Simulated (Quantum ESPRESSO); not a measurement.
```
CELL_PARAMETERS angstrom
      2.07460     1.19777     8.89582
     -2.07460     1.19777     8.89582
      0.00000    -2.39554     8.89582
ATOMIC_POSITIONS crystal
  Sr 0.24784 0.24784 0.24784
  Sr 0.75216 0.75216 0.75216
  B  0.50000 0.50000 0.50000
  Br 0.00000 0.00000 0.00000
  N  0.44942 0.44942 0.44942
  N  0.55058 0.55058 0.55058
```
The geometry is a computed Materials Project entry, not a measured one. It is Sr2BBrN2 in R-3m; whether this form has been observed was not checked. Stability against distortions was not tested.

A lattice sum over point charges, one formal value an element (Sr +2, B +3, Br -1, N -3), with no Sternheimer factor, costs far less than a self-consistent run. Taken along the main axis of each site's self-consistent tensor, it gives:

```tsv
site	V along that axis, point charges (a.u.)
Sr (atoms 1, 2)	0.043
B (atom 3)	-0.712
Br (atom 4)	0.010
N (atoms 5, 6)	0.292
```

Problem. How do the values of PBE PAW (JTH datasets; density from pw.x of a modified build of Quantum ESPRESSO, gradients reconstructed from it by a script) compare?

Solution. 
```
site  Vzz, PAW (a.u.)  PAW over point charges
----  ---------------  ----------------------
Sr              0.951                      22
B              -0.453                     0.6
Br              0.327                      34
N              -0.089                    -0.3
```
Along that axis the sign differs on N.  Cores are frozen. Against all-electron runs on small test molecules, this scheme's |Vzz| missed by +19 % on B, −5 % on Br, under 1 % on N. Sr had no test against all-electron runs.
